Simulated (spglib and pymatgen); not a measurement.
## LaRh3: a form to analyse

```
CELL_PARAMETERS angstrom
      5.32131     0.00000     0.00000
     -2.66066     4.60839     0.00000
      0.00000     0.00000    17.71563
ATOMIC_POSITIONS crystal
  La 0.66667 0.33333 0.04283
  La 0.33333 0.66667 0.95717
  La 0.33333 0.66667 0.54283
  La 0.66667 0.33333 0.45717
  La 0.66667 0.33333 0.25000
  La 0.33333 0.66667 0.75000
  Rh 0.33312 0.16656 0.62854
  Rh 0.66688 0.83344 0.37146
  Rh 0.16656 0.33312 0.12854
  Rh 0.83344 0.66688 0.87146
  Rh 0.83344 0.16656 0.62854
  Rh 0.16656 0.83344 0.37146
  Rh 0.66688 0.83344 0.12854
  Rh 0.33312 0.16656 0.87146
  Rh 0.83344 0.66688 0.62854
  Rh 0.16656 0.33312 0.37146
  Rh 0.16656 0.83344 0.12854
  Rh 0.83344 0.16656 0.87146
  Rh 0.00000 0.00000 0.75000
  Rh 0.00000 0.00000 0.25000
  Rh 0.66667 0.33333 0.75000
  Rh 0.33333 0.66667 0.25000
  Rh 0.00000 0.00000 0.50000
  Rh 0.00000 0.00000 0.00000
```

Problem. Write the same structure as an XYZ file.

Solution. 
```xyz
24
Lattice="5.3213 0.0000 0.0000 -2.6607 4.6084 0.0000 0.0000 0.0000 17.7156" Properties=species:S:1:pos:R:3 pbc="T T T"
La     2.6607     1.5361     0.7588
La     0.0000     3.0723    16.9569
La     0.0000     3.0723     9.6166
La     2.6607     1.5361     8.0991
La     2.6607     1.5361     4.4289
La     0.0000     3.0723    13.2867
Rh     1.3295     0.7676    11.1350
Rh     1.3312     3.8408     6.5806
Rh     0.0000     1.5352     2.2772
Rh     2.6607     3.0732    15.4385
Rh     3.9918     0.7676    11.1350
Rh    -1.3312     3.8408     6.5806
Rh     1.3312     3.8408     2.2772
Rh     1.3295     0.7676    15.4385
Rh     2.6607     3.0732    11.1350
Rh     0.0000     1.5352     6.5806
Rh    -1.3312     3.8408     2.2772
Rh     3.9918     0.7676    15.4385
Rh     0.0000     0.0000    13.2867
Rh     0.0000     0.0000     4.4289
Rh     2.6607     1.5361    13.2867
Rh     0.0000     3.0723     4.4289
Rh     0.0000     0.0000     8.8578
Rh     0.0000     0.0000     0.0000
```

The structure is the DFT-relaxed one (GGA, GGA+U or r2SCAN) of Materials Project entry mp-974030. By spglib and pymatgen, symprec 0.01 Å.
